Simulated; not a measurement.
A user runs the unnamed code on a (100) slab of SrZrSe3 (parent structure as set up here; 10 atoms in the cell) and asks whether the run is sound. The aim is a self-consistent single point with DFT, PBE, plane waves, default PAW files.

Input:

Input for the unnamed code:
```yaml
# SrZrSe3
crystal:
  lattice:
    - [5.165627, 0.000000, 0.000000]
    - [0.000000, 5.165627, 0.000000]
    - [0.000000, 0.000000, 19.627900]
  atoms:
    - { symbol: Sr, position: [0.000000, 0.000000, 0.435233] }
    - { symbol: Sr, position: [0.000000, 0.000000, 0.694313] }
    - { symbol: Zr, position: [0.500000, 0.500000, 0.305687] }
    - { symbol: Zr, position: [0.500000, 0.500000, 0.564773] }
    - { symbol: Se, position: [0.500000, 0.500000, 0.435233] }
    - { symbol: Se, position: [0.500000, 0.000000, 0.305687] }
    - { symbol: Se, position: [0.000000, 0.500000, 0.305687] }
    - { symbol: Se, position: [0.500000, 0.500000, 0.694313] }
    - { symbol: Se, position: [0.500000, 0.000000, 0.564773] }
    - { symbol: Se, position: [0.000000, 0.500000, 0.564773] }
basis:
  ecutwfc: 420.0
  ecutrho_ratio: 2
kpoints:
  mp_grid:
    grid: [4, 4, 1]
hamiltonian:
  xc: pbe
  pseudopotentials:
    kind: paw
scf:
  occupations:
    method: cold
    width: 0.1
output:
  forces: true
  eigenvalues: true
  stress: true
```

Output, abridged:

```
WARN basis.ecutrho_ratio = 2 (ecutrho = 840 eV) is below the records' recommended cutoff
settings of this run that can trade accuracy for cost: basis.ecutrho_ratio < 4. Do not mix this run's numbers with those of runs without the same settings …
WARN dft: RAYON_NUM_THREADS=1 ignored (pool sized by the plan → 1); use --threads N
Pseudopotentials: kind: paw
Pseudopotential: Sr, paw, valence charge 10
Pseudopotential: Zr, paw, valence charge 12
Pseudopotential: Se, paw, valence charge 16
Crystal: 10 atoms, lattice volume = 523.745 Å³
Basis set: ecut = 420 eV, 10241 PW (Γ), exchange–correlation on 60×60×240 points (8 copies of the dense FFT grid, shifted against one another)
Bands: 84, of which v1, the nominal top of the filled ones, is band 70 counted from 1 (69 counted from 0)
Symmetry: 8 space group operations
Space group: P4mm (ITA 99), of the structure as read, at distance tolerance 8.1e-5 Å
k-points: 6 of 16
Initial density: superposition of atomic densities (neutral atoms: chi_scale 0, normalization atom), corrected by the library's trained network
Initial wavefunctions: pseudopotential atomic-orbital guess
Eigensolver: davidson
Functional: x = pbe(κ = 0.804, μ = 0.2195149727645171), c = pbe(β = 0.06672455060314922)
SCF iter   1: F=—  HF=-48283.208877 eV  |F-HF|=—  |Δ(HF+E_count)|=         —  Δρ=2.72e-3  dr2=6.84e-1  ethr=1.77e-3  ⟨swp⟩=13.3  Hψ=2411  notcnv=0
all-band conjugate gradients solve this SCF's bands
preconditioner: auto → LDOS
SCF iter   2: F=—  HF=-48283.381803 eV  |F-HF|=—  |Δ(HF+E_count)|=   1.73e-1  S|Δr|=    0.00e0  Δρ=4.84e-3  dr2=1.66e0  ethr=4.89e-4  ⟨swp⟩=3.2  Hψ=847  notcnv=0  defer=40  recentre
   [... lines left out ...]
SCF iter   7: F=—  HF=-48283.130374 eV  |F-HF|=—  |Δ(HF+E_count)|=   1.09e-4  S|Δr|=    0.00e0  Δρ=1.34e-5  dr2=9.43e-7  ethr=2.38e-8  ⟨swp⟩=2.0  Hψ=761  notcnv=0  defer=27
SCF iter   8: F=—  HF=-48283.130374 eV  |F-HF|=—  |Δ(HF+E_count)|=   4.50e-7  S|Δr|=    0.00e0  Δρ=4.90e-6  dr2=1.13e-7  ethr=7.14e-11  ⟨swp⟩=16.3  Hψ=2542  notcnv=0
SCF iter   9: F=-48283.130375 eV  HF=-48283.130375 eV  |F-HF|=2.23e-9  |Δ(HF+E_count)|=   8.30e-8  S|Δr|=    0.00e0  Δρ=1.50e-6  dr2=1.44e-8  ethr=7.14e-11  ⟨swp⟩=4.2  Hψ=1776  notcnv=0
SCF 1 converged in 9 iterations: F = -48283.130375 eV  dr2 = 1.44e-8
Stability not checked (fill_not_monotonic)
Free energy (F): -48283.130375 eV
Internal energy: -48283.128670 eV  (E = F + TS)
E sigma→0 (E₀):  -48283.129807 eV
Entropy (-TS):   -0.001704 eV (-0.170 meV/atom)
Fermi energy:    3.134217 eV
--- Forces (eV/Å), atoms counted from 1 ---
  atom   1  Sr     0.00000000     0.00000000    -0.15591632
  atom   2  Sr     0.00000000     0.00000000    -1.44771615
  atom   3  Zr     0.00000000     0.00000000     1.03540786
   [... lines left out ...]
  P = ⅓ Tr σ = 0.7696 GPa (7.696 kbar)
  The stress holds the Pulay correction, which leaves out the density cutoff's part. Without it, at fixed plane waves, as pw.x and ABINIT print it …
settings of this run that can trade accuracy for cost: basis.ecutrho_ratio < 4. Do not mix this run's numbers with those of runs without the same settings …
```

Question: Can these results be used? Check the input.

Answer: The run is not sound. The fault is a density cutoff or grid that is too coarse. The charge density holds wave vectors up to twice those of the orbitals (four times the energy cutoff), and augmentation charges need more still. To fix it, restore the density cutoff. The run converged in 9 iterations without an error; against the sound input the free energy drops by 2.6 meV/atom and the largest force stays at 2.214 eV/Å. The full log also holds (shortened here): “WARN basis.ecutrho_ratio = 2 (ecutrho = 840 eV) is below the records' recommended cutoff”.

An input that runs soundly differs in these lines (not the only fix; some lines may just follow from the change or write a value another way):
```diff
-  ecutrho_ratio: 2
```

With that input, the run converged in 9 iterations: free energy E − TS (on the zero of these files) -48283.1047 eV; Fermi level (on the code's own zero) 3.13 eV; pressure averaged over the cell with its vacuum 0.71 GPa; largest force (vector length) 2.214 eV/Å (DFT, PBE, plane waves, default PAW files).

On the sound input: the starting cell was generated: these elements placed on a structure prototype, without a prior relaxation; it need not be a known phase or ordering of this composition. The slab is cut from that crystal, and its faces are unrelaxed. Its lattice was rescaled in the plane by a random factor within 2.5 % of one. Spin polarisation is off, though cut faces can carry moments; the slab shows no gap. The two faces of this cut differ, and no dipole correction was used. Forces in this geometry exceed 1 eV/Å.
